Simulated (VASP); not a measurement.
# KP2Ru2: the relaxed cell at several levels of theory, part 2 of 2

Which functional gives which lattice for KP2Ru2? The starting structure is a computed structure from the Materials Project. The first relaxation on each setting starts from this cell expanded by 3 % in volume.

VASP 6.6.1.

Results so far: PBEsol 19.48 Å³ an atom; LDA 18.61 Å³ an atom; PBE 20.64 Å³ an atom.

## Step 5: Relaxation with PBEsol + D3(BJ)

Level of this step: PBEsol with D3(BJ); plane waves and PAW (Ru_pv, K_sv, P) (VASP).

D3 with Becke-Johnson damping keeps a finite attraction at short range. This run starts from the cell of an earlier relaxation, which isn't shown; the restart sets up the plane waves anew.

Contents of INCAR:

```
SYSTEM = KP2Ru2
PREC = Accurate
ENCUT = 450
EDIFF = 1E-06
NELM = 100
ISMEAR = 1
SIGMA = 0.15
LREAL = .FALSE.
ALGO = Normal
GGA = PS
IVDW = 12
NBANDS = 29
LASPH = .TRUE.
LORBIT = 11
LWAVE = .FALSE.
LCHARG = .FALSE.
KPAR = 8
IBRION = 2
NSW = 50
ISIF = 3
EDIFFG = -0.006
```

Contents of POSCAR:

```
KP2Ru2
1.0
   -3.9745934032      0.0000000000      0.0000000000
    0.0000000000      3.9745934032      0.0000000000
    1.9872967017     -1.9872967017     -5.6575692684
Ru K P
2 1 2
Direct
    0.2500000000      0.7500000000      0.5000000000
    0.7500000000      0.2500000000      0.5000000000
    0.0000000000      0.0000000000      0.0000000000
    0.3499866517      0.3499866517      0.6999733034
    0.6500133483      0.6500133483      0.3000266966
```

Contents of KPOINTS:

```
Automatic mesh
0
Gamma
8 8 8
0 0 0
```

The projector-augmented-wave data sets are Ru_pv, K_sv and P (PBE family, release 64).

Launch:

```sh
$ mpirun -np 8 vasp_std
```

Log:

```text
[banner, memory and clock lines left out]
running    8 mpi-ranks, on    1 nodes
[...]
[... a notice as in an earlier step ...]

 [... a notice as in an earlier step ...]

 LDA part: xc-table for (Slater+PW92), standard interpolation
 POSCAR, INCAR and KPOINTS ok, starting setup
[...]
entering main loop
       N       E                     dE             d eps       ncg     rms          rms(c)
DAV:   1     0.402746970724E+03    0.40275E+03   -0.24238E+04  3614   0.142E+03
DAV:   2    -0.178185407380E+02   -0.42057E+03   -0.40551E+03  3742   0.425E+02
DAV:   3    -0.370986178780E+02   -0.19280E+02   -0.18684E+02  4392   0.852E+01
DAV:   4    -0.376578927958E+02   -0.55927E+00   -0.55766E+00  5099   0.124E+01
[...]
DAV:  11    -0.360105574759E+02    0.40252E-05   -0.39050E-04  4573   0.123E-01    0.430E-02
DAV:  12    -0.360105753810E+02   -0.17905E-04   -0.60004E-05  4584   0.415E-02    0.171E-02
DAV:  13    -0.360105755060E+02   -0.12507E-06   -0.54298E-06  3966   0.140E-02
   1 F= -.38005812E+02 E0= -.38006900E+02  d E =-.380058E+02
[...]
reached required accuracy - stopping structural energy minimisation
```

Elapsed: 9.4 s, on 8 MPI ranks of Intel Xeon 6975P-C (Granite Rapids), shared host; peak memory 2.2 GiB.

OUTCAR, selected parts (step 5):

```text
 Edisp (eV)   -1.99524

  Total      -0.00650    -0.00650    -0.01211     0.00000    -0.00000     0.00000
  in kB      -0.11646    -0.11646    -0.21705     0.00000    -0.00000     0.00000
  external pressure =       -0.15 kB  Pullay stress =        0.00 kB

 POSITION                                       TOTAL-FORCE (eV/Angst)
 -----------------------------------------------------------------------------------
      0.00000      1.98730     -2.82878         0.000000     -0.000000      0.000000
     -1.98730     -0.00000     -2.82878        -0.000000      0.000000      0.000000
      0.00000      0.00000      0.00000         0.000000     -0.000000      0.000000
      0.00000     -0.00000     -3.96015         0.000000     -0.000000     -0.000588
     -1.98730      1.98730     -1.69742        -0.000000      0.000000      0.000588
 -----------------------------------------------------------------------------------
    total drift:                               -0.000000      0.000000     -0.000000

  FREE ENERGIE OF THE ION-ELECTRON SYSTEM (eV)
  ---------------------------------------------------
  free  energy   TOTEN  =       -38.0058121967 eV

  energy  without entropy=      -38.0090750227  energy(sigma->0) =      -38.00689981

[... 2 parts as in an earlier step ...]

[... 2 further parts left out ...]
[key lines of the parts left out:]
E-fermi :   6.6837
```

With PBEsol + D3(BJ) the relaxed cell holds 17.875 Å³ an atom, -11.60 % against the starting cell, with a = 3.975 Å and c = 11.315 Å. That is -8.26 % from PBEsol.

## Step 6: Relaxation with r2SCAN

r2SCAN adds the kinetic-energy density, costs more than a GGA and is run with LASPH. This run starts from the cell of an earlier relaxation, which isn't shown; the restart sets up the plane waves anew.

INCAR, as its differences from that of step 5:

```diff
@@ -9,6 +9,5 @@
 ALGO = Normal
-GGA = PS
-IVDW = 12
+METAGGA = R2SCAN
+LASPH = .TRUE.
 NBANDS = 29
-LASPH = .TRUE.
 LORBIT = 11
```

Contents of POSCAR:

```
KP2Ru2
1.0
   -4.0186251979      0.0000000000      0.0000000000
    0.0000000000      4.0186251979      0.0000000000
    2.0093125990     -2.0093125990     -6.2481412191
Ru K P
2 1 2
Direct
    0.2500000000      0.7500000000      0.5000000000
    0.7500000000      0.2500000000      0.5000000000
    0.0000000000      0.0000000000      0.0000000000
    0.3391182662      0.3391182662      0.6782365325
    0.6608817338      0.6608817338      0.3217634675
```

KPOINTS is that of step 5.

Launch:

```sh
$ mpirun -np 8 vasp_std
```

Log:

```text
[banner, memory and clock lines left out]
running    8 mpi-ranks, on    1 nodes
[...]
[... a notice as in an earlier step ...]

 [... a notice as in an earlier step ...]

 LDA part: xc-table for (None), standard interpolation
 POSCAR, INCAR and KPOINTS ok, starting setup
[...]
entering main loop
       N       E                     dE             d eps       ncg     rms          rms(c)
DAV:   1     0.342639057317E+03    0.34264E+03   -0.24671E+04  3766   0.143E+03
DAV:   2    -0.720912761304E+02   -0.41473E+03   -0.39899E+03  3732   0.425E+02
DAV:   3    -0.925229760774E+02   -0.20432E+02   -0.19724E+02  4853   0.869E+01
DAV:   4    -0.930915904575E+02   -0.56861E+00   -0.56561E+00  4795   0.120E+01
[...]
DAV:  12    -0.785001961467E+02   -0.55957E-04   -0.68114E-05  4214   0.493E-02    0.315E-02
DAV:  13    -0.785002193198E+02   -0.23173E-04   -0.42916E-05  3887   0.471E-02    0.170E-02
DAV:  14    -0.785002194746E+02   -0.15473E-06   -0.35884E-06  3674   0.136E-02
   1 F= -.78500219E+02 E0= -.78499682E+02  d E =-.785002E+02
[...]
reached required accuracy - stopping structural energy minimisation
```

Run time: 30 s. Hardware: 8 MPI ranks; peak memory 2.3 GiB; 3.9 min of CPU time.

OUTCAR, selected parts (step 6):

```text
  Total       -0.0252192     -0.0252192     -0.0070529      0.0000000     -0.0000000      0.0000000
  in kB       -0.4004393     -0.4004393     -0.1119875      0.0000000     -0.0000000      0.0000000
  external PRESSURE =      -0.3042887 kB  Pullay stress =       0.0000000 kB

 POSITION                                       TOTAL-FORCE (eV/Angst)
 -----------------------------------------------------------------------------------
      0.00000      2.00931     -3.12407        -0.000000      0.000000      0.000000
     -2.00931     -0.00000     -3.12407        -0.000000      0.000000      0.000000
      0.00000      0.00000      0.00000        -0.000000      0.000000      0.000000
      0.00000     -0.00000     -4.23772         0.000000     -0.000000     -0.000701
     -2.00931      2.00931     -2.01042        -0.000000      0.000000      0.000701
 -----------------------------------------------------------------------------------
    total drift:                               -0.000000      0.000000     -0.000000

  FREE ENERGIE OF THE ION-ELECTRON SYSTEM (eV)
  ---------------------------------------------------
  free  energy   TOTEN  =       -78.5002194746 eV

  energy  without entropy=      -78.4986084965  energy(sigma->0) =      -78.49968248

[... 2 parts as in an earlier step ...]

[... 2 further parts left out ...]
[key lines of the parts left out:]
E-fermi :   5.6897
```

With r2SCAN the relaxed cell holds 20.181 Å³ an atom, -0.20 % against the starting cell, with a = 4.019 Å and c = 12.496 Å. That is +3.57 % from PBEsol.

## Step 7: Relaxation with r2SCAN + rVV10

rVV10 adds a nonlocal correlation energy for dispersion. This run starts from the cell of an earlier relaxation, which isn't shown; the restart sets up the plane waves anew.

INCAR, as its differences from that of step 6:

```diff
@@ -10,2 +10,6 @@
 METAGGA = R2SCAN
+LUSE_VDW = .TRUE.
+IVDW_NL = 2
+BPARAM = 11.95
+CPARAM = 0.0093
 LASPH = .TRUE.
```

Contents of POSCAR:

```
KP2Ru2
1.0
   -4.0092425792      0.0000000000      0.0000000000
    0.0000000000      4.0092425792      0.0000000000
    2.0046212896     -2.0046212896     -6.1203021705
Ru K P
2 1 2
Direct
    0.2500000000      0.7500000000      0.5000000000
    0.7500000000      0.2500000000      0.5000000000
    0.0000000000      0.0000000000      0.0000000000
    0.3414091025      0.3414091025      0.6828182050
    0.6585908975      0.6585908975      0.3171817950
```

KPOINTS is that of step 6.

Launch:

```sh
$ mpirun -np 8 vasp_std
```

Log:

```text
[banner, memory and clock lines left out]
running    8 mpi-ranks, on    1 nodes
[...]
[... a notice as in an earlier step ...]

|                                                                             |
|               ----> ADVICE to this user running VASP <----                  |
|                                                                             |
|     You have switched on vdW-DFT.                                           |
|     This routine was written and supplied by Jiri Klimes. We recommend      |
|     that you carefully read and cite the following publications:            |
|       J. Klimes, D.R. Bowler, A. Michelides                                 |
|          J. Phys.: Cond Matt. 22 022201 (2010)                              |
|       J. Klimes, D.R. Bowler, A. Michelides                                 |
|          Phys. Rev. B. 83, 195131 (2011)                                    |
|     and references therein.                                                 |
[...]
Total rVV10 correction in eV:      1.0816870    49.8989169
Total rVV10 correction in eV:      1.0816870    49.8989169
Total rVV10 correction in eV:      1.0816870    49.8989169
Total rVV10 correction in eV:      1.0816870    49.8989169
Total rVV10 correction in eV:      1.0816870    49.8989169
Total rVV10 correction in eV:      1.0816870    49.8989169
Total rVV10 correction in eV:      1.0816870    49.8989169
Total rVV10 correction in eV:      1.0816870    49.8989169
   1 F= -.77407093E+02 E0= -.77406539E+02  d E =-.774071E+02
[... from here on, the cycles between the ionic steps are left out ...]
   2 F= -.77407102E+02 E0= -.77406553E+02  d E =-.897797E-05
   3 F= -.77407104E+02 E0= -.77406556E+02  d E =-.109894E-04
   4 F= -.77407098E+02 E0= -.77406556E+02  d E =-.542039E-05
   5 F= -.77407105E+02 E0= -.77406561E+02  d E =-.122259E-04
   6 F= -.77407105E+02 E0= -.77406561E+02  d E =-.123691E-04
   7 F= -.77407106E+02 E0= -.77406560E+02  d E =-.126954E-04
   8 F= -.77407106E+02 E0= -.77406559E+02  d E =-.129047E-04
   9 F= -.77407115E+02 E0= -.77406563E+02  d E =-.915980E-05
 trial-energy change:   -0.000009  1 .order   -0.000011   -0.000017   -0.000005
 step:   0.8726(harm=  0.8726)  dis= 0.00052  next Energy=   -77.407117 (dE=-0.116E-04)
 reached required accuracy - stopping structural energy minimisation
```

It took 4.2 min on 8 MPI ranks; peak memory 3.6 GiB.

OUTCAR, selected parts (step 7):

```text
  Total       -0.0015499     -0.0015499     -0.0176564      0.0000000      0.0000000      0.0000000
  in kB       -0.0252587     -0.0252587     -0.2877406      0.0000000      0.0000000      0.0000000
  external PRESSURE =      -0.1127527 kB  Pullay stress =       0.0000000 kB

 POSITION                                       TOTAL-FORCE (eV/Angst)
 -----------------------------------------------------------------------------------
      0.00000      2.00456     -3.05831         0.000000     -0.000000     -0.000000
     -2.00456      0.00000     -3.05831         0.000000     -0.000000     -0.000000
     -0.00000      4.00913     -0.00000        -0.000000      0.000000      0.000000
     -0.00000      0.00000     -4.17728        -0.000000      0.000000     -0.004362
     -2.00456      2.00456     -1.93935         0.000000     -0.000000      0.004362
 -----------------------------------------------------------------------------------
    total drift:                               -0.000000      0.000000     -0.000000

  FREE ENERGIE OF THE ION-ELECTRON SYSTEM (eV)
  ---------------------------------------------------
  free  energy   TOTEN  =       -77.4071149738 eV

  energy  without entropy=      -77.4054597703  energy(sigma->0) =      -77.40656324

[... 2 parts as in an earlier step ...]

[... 2 further parts left out ...]
[key lines of the parts left out:]
E-fermi :   5.8659
```

Logs of long relaxations may skip ionic steps without a mark.

With r2SCAN + rVV10 the relaxed cell holds 19.663 Å³ an atom, -2.76 % against the starting cell, with a = 4.009 Å and c = 12.233 Å. That is +0.92 % from PBEsol.

## Step 8: Relaxation with rev-vdW-DF2

rev-vdW-DF2 revises the exchange of vdW-DF2 for solids. This run starts from the cell of an earlier relaxation, which isn't shown; the restart sets up the plane waves anew.

INCAR, as its differences from that of step 7:

```diff
@@ -9,7 +9,8 @@
 ALGO = Normal
-METAGGA = R2SCAN
+GGA = MK
+AGGAC = 0
 LUSE_VDW = .TRUE.
-IVDW_NL = 2
-BPARAM = 11.95
-CPARAM = 0.0093
+PARAM1 = 0.1234
+PARAM2 = 0.711357
+ZAB_VDW = -1.8867
 LASPH = .TRUE.
```

Contents of POSCAR:

```
KP2Ru2
1.0
   -4.0227608926      0.0000000000      0.0000000000
    0.0000000000      4.0227608926      0.0000000000
    2.0113804463     -2.0113804463     -6.0688183425
Ru K P
2 1 2
Direct
    0.2500000000      0.7500000000      0.5000000000
    0.7500000000      0.2500000000      0.5000000000
    0.0000000000      0.0000000000      0.0000000000
    0.3437825361      0.3437825361      0.6875650721
    0.6562174639      0.6562174639      0.3124349279
```

KPOINTS is that of step 7.

Launch:

```sh
$ mpirun -np 8 vasp_std
```

Log:

```text
[banner, memory and clock lines left out]
running    8 mpi-ranks, on    1 nodes
[...]
[... a notice as in an earlier step ...]

 [... a notice as in an earlier step ...]

 [... a notice as in an earlier step ...]

 LDA part: xc-table for (Slater+PW92), standard interpolation
 POSCAR, INCAR and KPOINTS ok, starting setup
[...]
entering main loop
       N       E                     dE             d eps       ncg     rms          rms(c)
DAV:   1     0.405950218506E+03    0.40595E+03   -0.24253E+04  3718   0.140E+03
DAV:   2    -0.552180900414E+01   -0.41147E+03   -0.39648E+03  3753   0.416E+02
DAV:   3    -0.247634392465E+02   -0.19242E+02   -0.18688E+02  4608   0.827E+01
DAV:   4    -0.252984746768E+02   -0.53504E+00   -0.53296E+00  4877   0.116E+01
[...]
DAV:  11    -0.237970500333E+02   -0.16942E-04   -0.44098E-04  4836   0.121E-01    0.452E-02
DAV:  12    -0.237970751947E+02   -0.25161E-04   -0.66466E-05  4455   0.458E-02    0.189E-02
DAV:  13    -0.237970748825E+02    0.31220E-06   -0.77757E-06  3872   0.173E-02
   1 F= -.23797075E+02 E0= -.23796246E+02  d E =-.237971E+02
[...]
reached required accuracy - stopping structural energy minimisation
```

Run time: 37 s. Hardware: 8 MPI ranks; peak memory 4 GiB.

From OUTCAR (step 8):

```text
  Total       -0.0115068     -0.0115068     -0.0083003      0.0000000      0.0000000     -0.0000000
  in kB       -0.1877212     -0.1877212     -0.1354111      0.0000000      0.0000000     -0.0000000
  external PRESSURE =      -0.1702845 kB  Pullay stress =       0.0000000 kB

 POSITION                                       TOTAL-FORCE (eV/Angst)
 -----------------------------------------------------------------------------------
      0.00000      2.01138     -3.03441        -0.000000     -0.000000      0.000000
     -2.01138      0.00000     -3.03441         0.000000     -0.000000     -0.000000
      0.00000      0.00000      0.00000        -0.000000      0.000000      0.000000
     -0.00000      0.00000     -4.17271         0.000000     -0.000000      0.005658
     -2.01138      2.01138     -1.89611        -0.000000      0.000000     -0.005658
 -----------------------------------------------------------------------------------
    total drift:                               -0.000000      0.000000     -0.000000

  FREE ENERGIE OF THE ION-ELECTRON SYSTEM (eV)
  ---------------------------------------------------
  free  energy   TOTEN  =       -23.7970748825 eV

  energy  without entropy=      -23.7945873964  energy(sigma->0) =      -23.79624572

[... 2 parts as in an earlier step ...]

[... 2 further parts left out ...]
[key lines of the parts left out:]
E-fermi :   5.8113
```

With rev-vdW-DF2 the relaxed cell holds 19.642 Å³ an atom, -2.86 % against the starting cell, with a = 4.023 Å and c = 12.138 Å. That is +0.81 % from PBEsol.

## Step 9: Relaxation with PBEsol + D4

D4 lets the coefficients depend on atomic charges too. This run starts from the cell of an earlier relaxation, which isn't shown; the restart sets up the plane waves anew.

INCAR, as its differences from that of step 8:

```diff
@@ -9,10 +9,6 @@
 ALGO = Normal
-GGA = MK
-AGGAC = 0
-LUSE_VDW = .TRUE.
-PARAM1 = 0.1234
-PARAM2 = 0.711357
-ZAB_VDW = -1.8867
+GGA = PS
+IVDW = 13
+NBANDS = 29
 LASPH = .TRUE.
-NBANDS = 29
 LORBIT = 11
```

Contents of POSCAR:

```
KP2Ru2
1.0
   -3.9887302252      0.0000000000      0.0000000000
    0.0000000000      3.9887302252      0.0000000000
    1.9943651127     -1.9943651127     -5.8794088447
Ru K P
2 1 2
Direct
    0.2500000000      0.7500000000      0.5000000000
    0.7500000000      0.2500000000      0.5000000000
    0.0000000000      0.0000000000      0.0000000000
    0.3457586508      0.3457586508      0.6915173016
    0.6542413492      0.6542413492      0.3084826984
```

KPOINTS is that of step 8.

Launch:

```sh
$ mpirun -np 8 vasp_std
```

Log:

```text
[... set-up lines as in an earlier step ...]
 entering main loop
       N       E                     dE             d eps       ncg     rms          rms(c)
DAV:   1     0.400278681141E+03    0.40028E+03   -0.24144E+04  3646   0.141E+03
DAV:   2    -0.174346526145E+02   -0.41771E+03   -0.40248E+03  3731   0.421E+02
DAV:   3    -0.371959647694E+02   -0.19761E+02   -0.19191E+02  4587   0.848E+01
DAV:   4    -0.377400602617E+02   -0.54410E+00   -0.54255E+00  4977   0.119E+01
[...]
DAV:  12    -0.360811018695E+02   -0.27222E-04   -0.54656E-05  4524   0.404E-02    0.166E-02
DAV:  13    -0.360811031747E+02   -0.13052E-05   -0.56093E-06  4108   0.139E-02    0.775E-03
DAV:  14    -0.360811035210E+02   -0.34631E-06   -0.12814E-06  2660   0.590E-03
   1 F= -.37014641E+02 E0= -.37015319E+02  d E =-.370146E+02
[...]
2 F= -.37014640E+02 E0= -.37015345E+02  d E =0.827778E-06
[...]
3 F= -.37014647E+02 E0= -.37015338E+02  d E =-.585568E-05
[...]
4 F= -.37014647E+02 E0= -.37015337E+02  d E =-.592587E-05
[...]
reached required accuracy - stopping structural energy minimisation
```

Elapsed: 23 s, on 8 MPI ranks; peak memory 2.3 GiB; 2.8 min of CPU time.

Parts of OUTCAR (step 9):

```text
  Edisp (eV):   -0.93392

  Total       0.02027     0.02027    -0.00673     0.00000    -0.00000     0.00000
  in kB       0.34729     0.34729    -0.11534     0.00000    -0.00000     0.00000
  external pressure =        0.19 kB  Pullay stress =        0.00 kB

 POSITION                                       TOTAL-FORCE (eV/Angst)
 -----------------------------------------------------------------------------------
      0.00000      1.99413     -2.93915         0.000000     -0.000000      0.000000
     -1.99413     -0.00000     -2.93915         0.000000     -0.000000      0.000000
     -0.00000      0.00000     -0.00000         0.000000     -0.000000      0.000000
      0.00000     -0.00000     -4.06493         0.000000     -0.000000     -0.005747
     -1.99413      1.99413     -1.81338        -0.000000      0.000000      0.005747
 -----------------------------------------------------------------------------------
    total drift:                               -0.000000      0.000000     -0.000000

  FREE ENERGIE OF THE ION-ELECTRON SYSTEM (eV)
  ---------------------------------------------------
  free  energy   TOTEN  =       -37.0146467126 eV

  energy  without entropy=      -37.0167177766  energy(sigma->0) =      -37.01533707

[... 2 parts as in an earlier step ...]

[... 2 further parts left out ...]
[key lines of the parts left out:]
E-fermi :   6.2603
```

With PBEsol + D4 the relaxed cell holds 18.700 Å³ an atom, -7.52 % against the starting cell, with a = 3.988 Å and c = 11.757 Å. That is -4.02 % from PBEsol.

## Step 10: The runs compared

```tsv
level	volume (Å³/atom)	against the starting cell (%)	a (Å)	c (Å)	pressure left (GPa)	core minutes
PBEsol	19.484	-3.64	4.0016	12.168	-0.03	11.8
LDA	18.607	-7.98	3.9789	11.7527	-0.04	16.7
PBE	20.644	2.09	4.0428	12.631	0.0	4.4
PBEsol + D3(BJ)	17.875	-11.6	3.9746	11.3151	-0.01	18.7
r2SCAN	20.181	-0.2	4.0186	12.4963	-0.03	33.7
r2SCAN + rVV10	19.663	-2.76	4.0091	12.2333	-0.01	103.0
rev-vdW-DF2	19.642	-2.86	4.0228	12.1376	-0.02	52.0
PBEsol + D4	18.7	-7.52	3.9883	11.7566	0.02	16.5
```

Core minutes are wall time times ranks, summed over the relaxations behind a row (those for a bulk modulus apart), on shared hosts.

## Step 11: Summary of results

```json
{
  "volume, PBEsol": "19.48 Å³/atom",
  "volume, LDA": "18.61 Å³/atom",
  "volume, PBE": "20.64 Å³/atom",
  "volume, PBEsol + D3(BJ)": "17.87 Å³/atom",
  "volume, r2SCAN": "20.18 Å³/atom",
  "volume, r2SCAN + rVV10": "19.66 Å³/atom",
  "volume, rev-vdW-DF2": "19.64 Å³/atom",
  "volume, PBEsol + D4": "18.70 Å³/atom"
}
```

What this shows: Across 8 levels the volume of KP2Ru2 spans 15.5 %, from 17.87 Å³ an atom (PBEsol + D3(BJ)) to 20.64 Å³ (PBE). Adding D3(BJ) to PBEsol changes the volume by -8.3 %. Adding rVV10 to r2SCAN changes the volume by -2.6 %. Adding D4 to PBEsol changes the volume by -4.0 %. All runs keep the symmetry of the start, so they can't find a distortion of lower symmetry. Further runs on this material are not shown.

[Lines on the potential files, build, host, timing and source positions are cut from VASP's logs without a mark.]

[Logs are printed without paths, hosts, clocks, repeated set-up lines and the standing remarks that a program may print on its own settings, such as how far it seeks lower states.]

[Hosts, paths, dates, database ids (printed as entryN), source tags and the programs' standing remarks are cut or masked in the printed files.]
